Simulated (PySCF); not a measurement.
Gas-phase reaction: 3 HI + BH ⇌ BI3 + 4 H

Energies from PySCF, thermal terms from the rigid-rotor harmonic-oscillator model, ideal gas at 1 bar. † marks an energy on the PBE0/def2-TZVP geometry and frequencies; other levels use their own. CCSD(T) freezes the core. Open shells (unrestricted): H (multiplicity 2); the rest are closed-shell singlets. I: scalar-relativistic def2 core potential, no spin-orbit coupling. CCSD(T) isn't extrapolated to the basis-set limit; its ΔH°(298 K) is 352.8 kJ in def2-SVP and 380.3 kJ in def2-TZVPP. The harmonic model lacks anharmonicity and excited electronic states, which grow with temperature; levels with a mode under 35 cm⁻¹ are left out. Soft modes under 120 cm⁻¹ make the harmonic entropy rough for BI3.

```
level                ΔE electronic, kJ  ΔH°(298 K), kJ  ΔS°(298 K), J/K  ΔG°(800 K), kJ
-------------------  -----------------  --------------  ---------------  --------------
CCSD(T)/def2-SVP†                  389             353               17             327
CCSD(T)/def2-TZVPP†                416             380               17             355
PBE0/def2-QZVP†                    348             312               17             286
PBE0/def2-TZVP                     341             305               17             280
r2SCAN/def2-TZVP†                  342             306               17             281
ωB97X-V/def2-TZVP†                 390             354               17             329
```
ΔH° is lowest at PBE0/def2-TZVP and highest at CCSD(T)/def2-TZVPP†. No reference value is set beside these.
